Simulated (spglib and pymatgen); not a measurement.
The cell below is in an arbitrary setting: basis, origin, orientation and order of atoms are not standard.

```
CELL_PARAMETERS angstrom
     -2.08911     1.29351     3.38105
     -0.04034     2.02837     6.94919
      4.61403    18.04840    -1.47054
ATOMIC_POSITIONS crystal
  Al 0.14610 0.67721 0.02718
  Al 0.24863 0.24134 0.12971
  Al 0.76255 0.06076 0.64363
  Al 0.86508 0.62489 0.74616
  Pr 0.39352 0.76312 0.27460
  Pr 0.61766 0.53898 0.49874
  Pr 0.00559 0.15105 0.88667
  Si 0.50879 0.31452 0.38987
  Si 0.72589 0.76408 0.60697
  Si 0.50239 0.98758 0.38347
  Si 0.28529 0.53802 0.16637
  Si 0.10998 0.37999 0.99106
  Si 0.90120 0.92211 0.78228
```

**Question.** Reduce this cell to its standard setting and name the space group.

**Answer.** Trigonal, point group -3m, Pearson symbol hP13; the primitive cell holds 13 atoms. Sites, in one of the equivalent choices of origin:

Space group P-3m1 (No. 164); a = b = 4.180 Å, c = 18.213 Å, α = β = 90.00°, γ = 120.00°

```json
[
 {"atom": "Pr", "site": "2c", "symmetry": "3m.", "x": "0.0000", "y": "0.0000", "z": "0.3879"},
 {"atom": "Pr", "site": "1a", "symmetry": "-3m.", "x": "0.0000", "y": "0.0000", "z": "0.0000"},
 {"atom": "Al", "site": "2d", "symmetry": "3m.", "x": "0.3333", "y": "0.6667", "z": "0.2430"},
 {"atom": "Al", "site": "2d", "symmetry": "3m.", "x": "0.6667", "y": "0.3333", "z": "0.1405"},
 {"atom": "Si", "site": "2d", "symmetry": "3m.", "x": "0.3333", "y": "0.6667", "z": "0.1044"},
 {"atom": "Si", "site": "2d", "symmetry": "3m.", "x": "0.3333", "y": "0.6667", "z": "0.4968"},
 {"atom": "Si", "site": "2d", "symmetry": "3m.", "x": "0.6667", "y": "0.3333", "z": "0.2797"}
]
```

Coordinates from mp-571302 of the Materials Project (computed, not measured). (spglib and pymatgen; tolerance 0.01 Å.)
